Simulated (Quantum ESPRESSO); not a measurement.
An isovalent swap in KH: field gradients

Host, cell and atoms relaxed with PBE and no dispersion term (field gradients by a PBE PAW density (pw.x of a modified build of Quantum ESPRESSO, JTH datasets) with the all-electron reconstruction of Petrilli and co-workers, 30 Ha, k-mesh 4×4×4 through Γ):

```
site                  site symmetry  Vzz (a.u.)  η_Q  ∣C_Q∣ (MHz)
--------------------  -------------  ----------  ---  -----------
K (atoms 1, 3, 5, 7)           m-3m           0    –      0 (³⁹K)
H (atoms 2, 4, 6, 8)           m-3m           0    –       0 (²H)
```

Its cell: a = 5.7034 Å, b = 5.7034 Å, c = 5.7034 Å, α = 90.00°, β = 90.00°, γ = 90.00°.

Changed cell (atom 1 is the new one; 30 Ha, k-mesh 4×4×4 through Γ):

```
CELL_PARAMETERS angstrom
      5.53160     0.00000     0.00000
      0.00000     5.53160     0.00000
      0.00000     0.00000     5.53160
ATOMIC_POSITIONS crystal
  Na 0.00000 0.00000 0.00000
  H  0.50000 0.00000 0.00000
  K  0.00000 0.50000 0.50000
  H  0.50000 0.50000 0.50000
  K  0.50000 0.00000 0.50000
  H  0.00000 0.00000 0.50000
  K  0.50000 0.50000 0.00000
  H  0.00000 0.50000 0.00000
```
The cell was made here from a computed Materials Project entry: one of 4 K replaced by Na, cell and atoms relaxed (PBE without dispersion, pw.x of Quantum ESPRESSO, symmetry kept). The parent is KH in Fm-3m; whether this form has been observed was not checked. The swapped cell is a model, not a known phase. Stability against distortions was not tested.

Quadrupole moments taken as inputs (sizes, barn, from the tables of PySCF and pymatgen): ³⁹K 0.0585, ²H 0.00286, ²³Na 0.104.

Principal values are ordered |Vxx| ≤ |Vyy| ≤ |Vzz|, η = (Vxx − Vyy)/Vzz, and C_Q = eQVzz/h is given by its size. Cores are frozen.

Question: What do the sites of the changed cell show?

Answer: 
| site | distance to atom 1 (Å) | Vzz (a.u.) | η_Q | ∣C_Q∣ (MHz) |
|---|---|---|---|---|
| Na (atom 1) | – | 0 | – | 0 |
| H1 (atoms 2, 6, 8) | 2.77 | under 0.02 | – | under 0.013 |
| K (atoms 3, 5, 7) | 3.91 | under 0.02 | – | under 0.27 |
| H2 (atom 4) | 4.79 | 0 | – | 0 |
The swap repeats in every cell, so this is an ordered compound and not a dilute impurity.
